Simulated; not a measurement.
## HfO$_{2}$ structure problem

This cell was written in a non-standard basis with a shifted origin.

```
CELL_PARAMETERS angstrom
      1.63097     0.94164     4.69552
     -1.63097    -2.82493     0.00000
      3.26195     0.00000     0.00000
ATOMIC_POSITIONS crystal
  Hf 0.94895 0.77158 0.98711
  O  0.15386 0.50655 0.25214
  O  0.74404 0.03661 0.72208
```

Q: Determine the space group and list the independent atoms.

A: Trigonal, point group -3m, Pearson symbol hR3; the primitive cell holds 3 atoms. Sites, in one of the equivalent choices of origin:

Space group R-3m, hexagonal axes (No. 166); a = b = 3.2619 Å, c = 14.0866 Å, α = β = 90.00°, γ = 120.00°

```tsv
atom	site	symmetry	x	y	z
Hf	3a	-3m	0.0000	0.0000	0.0000
O	6c	3m	0.0000	0.0000	0.2650
```

The structure was relaxed: PBE, not spin-polarised, no dispersion term. These elements were put into this structure type; it need not be a real phase. (spglib and pymatgen; tolerance 0.01 Å.)
